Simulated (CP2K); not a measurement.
# CP2K run on ZrTi (P1, 2 atoms in the cell): self-consistent single point

Method of the run: LDA (Pade form), GPW, TZVP-MOLOPT-SR-GTH basis, GTH-PADE potentials (GTH_POTENTIALS) (CP2K).

This input was run:

```
&GLOBAL
  PROJECT calc
  RUN_TYPE ENERGY_FORCE
  PRINT_LEVEL LOW
&END GLOBAL
&FORCE_EVAL
  METHOD Quickstep
  STRESS_TENSOR ANALYTICAL
  &DFT
    BASIS_SET_FILE_NAME BASIS_MOLOPT_UCL
    POTENTIAL_FILE_NAME GTH_POTENTIALS
    &QS
      METHOD GPW
      EPS_DEFAULT 1E-10
    &END QS
    &MGRID
      CUTOFF 600
      REL_CUTOFF 50
      NGRIDS 5
    &END MGRID
    &SCF
      SCF_GUESS ATOMIC
      EPS_SCF 1E-6
      MAX_SCF 100
      ADDED_MOS 5
      &DIAGONALIZATION
        ALGORITHM STANDARD
      &END DIAGONALIZATION
      &MIXING
        METHOD BROYDEN_MIXING
        ALPHA 0.3
        NBUFFER 8
        BETA 1.5
      &END MIXING
      &SMEAR ON
        METHOD GAUSSIAN
        SIGMA [eV] 0.1
      &END SMEAR
    &END SCF
    &KPOINTS
      SCHEME MONKHORST-PACK 8 8 6
      GAMMA_CENTERED T
    &END KPOINTS
    &XC
      &XC_FUNCTIONAL PADE
      &END XC_FUNCTIONAL
    &END XC
    &PRINT
      &MO
        EIGENVALUES T
        OCCUPATION_NUMBERS T
        NDIGITS 8
        FILENAME mo
        &EACH
          QS_SCF 0
        &END EACH
        ADD_LAST NUMERIC
      &END MO
      &MULLIKEN OFF
      &END MULLIKEN
    &END PRINT
  &END DFT
  &SUBSYS
    &CELL
      ABC 3.11193000 3.11193000 4.19777000
      ALPHA_BETA_GAMMA 90.00000000 90.00000000 90.00000000
      PERIODIC XYZ
    &END CELL
    &COORD
      Zr       1.56274901     1.55731247     2.16873589
      Ti      -0.00678401    -0.00134747    -0.06985089
    &END COORD
    &KIND Zr
      BASIS_SET TZVP-MOLOPT-SR-GTH-q12
      POTENTIAL GTH-PADE-q12
    &END KIND
    &KIND Ti
      BASIS_SET TZVP-MOLOPT-SR-GTH-q12
      POTENTIAL GTH-PADE-q12
    &END KIND
  &END SUBSYS
  &PRINT
    &FORCES ON
    &END FORCES
    &STRESS_TENSOR ON
    &END STRESS_TENSOR
  &END PRINT
&END FORCE_EVAL
```

The program printed (abridged):

```
 GLOBAL| Method name                                                        CP2K
 GLOBAL| Project name                                                       calc
 GLOBAL| Run type                                                   ENERGY_FORCE

 TOTAL NUMBERS AND MAXIMUM NUMBERS

  Total number of            - Atomic kinds:                                   2
                             - Atoms:                                          2
                             - Shell sets:                                     2
                             - Shells:                                        22
                             - Primitive Cartesian functions:                 13
                             - Cartesian basis functions:                     82
                             - Spherical basis functions:                     70

  Maximum angular momentum of- Orbital basis functions:                        3
                             - Local part of the GTH pseudopotential:          2
                             - Non-local part of the GTH pseudopotential:      4

 SCF PARAMETERS         Density guess:                                    ATOMIC
                        max_scf:                                             100
                        max_diis:                                              4
                        eps_scf:                                        1.00E-06
                        eps_diis:                                       1.00E-01
                        eps_eigval:                                     1.00E-05
                        level_shift [a.u.]:                             0.000000
                        added MOs                                         5    0
                        Mixing method:                            BROYDEN_MIXING
                                                charge density mixing in g-space
                        Smear method:                                   GAUSSIAN
                        Smearing width (sigma) [a.u.]:                  3.67E-03
                        Accuracy threshold:                             1.00E-10
                        No outer SCF

 Extrapolation method: initial_guess

 Number of electrons:                                                         24
 Number of occupied orbitals:                                                 12
 Number of molecular orbitals:                                                17

 Number of orbital functions:                                                 70
 Number of independent orbital functions:                                     70

 SCF WAVEFUNCTION OPTIMIZATION

  Step     Update method      Time    Convergence         Total energy    Change
     1 NoMix/Diag. 0.30E+00      -     1.93278660      -106.0203344090 -1.06E+02
     2 Broy./Diag. 0.30E+00      -     0.08136187      -106.9229348228 -9.03E-01
     3 Broy./Diag. 0.30E+00      -     0.02283301      -106.0671559117  8.56E-01
     4 Broy./Diag. 0.30E+00      -     0.03377969      -105.5613600096  5.06E-01
     5 Broy./Diag. 0.30E+00      -     0.01431854      -105.3805125335  1.81E-01
     6 Broy./Diag. 0.30E+00      -     0.00741097      -105.3133267185  6.72E-02
     7 Broy./Diag. 0.30E+00      -     0.00317938      -105.3869762366 -7.36E-02
   [... 3 lines left out ...]
    11 Broy./Diag. 0.30E+00      -     0.00007374      -105.3619190215 -2.61E-04
    12 Broy./Diag. 0.30E+00      -     0.00002155      -105.3612001880  7.19E-04
    13 Broy./Diag. 0.30E+00      -     0.00000132      -105.3611754943  2.47E-05
    14 Broy./Diag. 0.30E+00      -     0.00000233      -105.3611799110 -4.42E-06
    15 Broy./Diag. 0.30E+00      -     0.00000030      -105.3611870219 -7.11E-06

  *** SCF run converged in    15 steps ***

  Electronic density on regular grids:        -23.9999999999        0.0000000001
  Core density on regular grids:               23.9999999986       -0.0000000014
  Total charge density on r-space grids:       -0.0000000013
  Total charge density g-space grids:          -0.0000000013

  Overlap energy of the core charge distribution:               0.00000000000000
  Self energy of the core charge distribution:               -193.32812157403521
  Core Hamiltonian energy:                                     46.18778767314980
  Hartree energy:                                              54.82160466890387
  Exchange-correlation energy:                                -13.04189382544704
  Smearing free energy correction:                             -0.00056396426232
  Fermi energy:                                                 0.39462329862867

  Total energy:                                              -105.36118702187301
  Total energy (extrapolated to sigma->0):                   -105.36090503974185

 ENERGY| Total FORCE_EVAL ( QS ) energy [hartree]           -105.361190135308561

 FORCES| Atomic forces [hartree/bohr]
 FORCES|   Atom     x               y               z               |f|
 FORCES|      1 -7.51688516E-04 -1.49160088E-04 -1.09148109E-02   1.09416809E-02
 FORCES|      2  7.51996880E-04  1.49231597E-04  1.09160037E-02   1.09428929E-02
 FORCES| Sum     3.08363519E-07  7.15085584E-08  1.19272657E-06
 FORCES| Total atomic force                                       1.23401710E-06

 STRESS| Analytical stress tensor [bar]
 STRESS|                        x                   y                   z
 STRESS|      x       -6.47552894796E+04   2.76386764891E+01   1.15562454581E+02
 STRESS|      y        2.76386764891E+01  -6.47740387166E+04   2.23234171811E+01
 STRESS|      z        1.15562454581E+02   2.23234171811E+01  -6.85315769822E+04
 STRESS| 1/3 Trace                                            -6.60203017261E+04
```

The run converged in 15 iterations.

The starting cell comes from a database of computed structures (which also holds hypothetical and non-ambient phases and stackings), without a prior relaxation at this level. Its atoms were displaced at random from the sites of space group no. 123. Spin polarisation is off. Values carry the incompleteness of an atom-centred basis. With a pressure of about -7 GPa the cell is away from its equilibrium volume at this level.

Cost on one core of a shared machine: roughly 3 min.
